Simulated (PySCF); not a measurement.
Gas-phase reaction: PH₃ + 2 SiH₃ + PH = 2 H₃SiPH₂

Energies from PySCF, thermal terms from the rigid-rotor harmonic-oscillator model, ideal gas at 1 bar. † marks an energy on the PBE0/def2-TZVP geometry and frequencies; other levels use their own. MP2 freezes the core. 6-31G* has spherical d functions here. Open shells (unrestricted): SiH₃ (multiplicity 2), PH (multiplicity 3); the rest are closed-shell singlets. B3LYP is the form with VWN-RPA correlation. MP2 isn't extrapolated to the basis-set limit; its ΔH°(298 K) is -511.0 kJ in def2-SVP and -561.8 kJ in def2-TZVPP. The harmonic model lacks anharmonicity and excited electronic states, which grow with temperature; levels with a mode under 35 cm⁻¹ are left out. Internal rotation in H₃SiPH₂ is treated as a harmonic vibration of one conformer, which makes the entropy rough.

| level | ΔE electronic, kJ | ΔH°(298 K), kJ | ΔS°(298 K), J/K | ΔG°(1000 K), kJ |
|---|---|---|---|---|
| B3LYP/6-31G* | -545 | -523 | -281 | -246 |
| B3LYP/def2-TZVP† | -554 | -532 | -281 | -256 |
| HF/6-31G* | -379 | -355 | -284 | -74 |
| HF/def2-TZVP† | -383 | -362 | -281 | -86 |
| MP2/def2-SVP† | -533 | -511 | -281 | -235 |
| MP2/def2-TZVPP† | -583 | -562 | -281 | -286 |
| PBE/def2-SVP | -577 | -556 | -280 | -282 |
| PBE0/def2-QZVP† | -577 | -556 | -281 | -280 |
ΔH° is lowest at MP2/def2-TZVPP† and highest at HF/6-31G*. No reference value is set beside these.
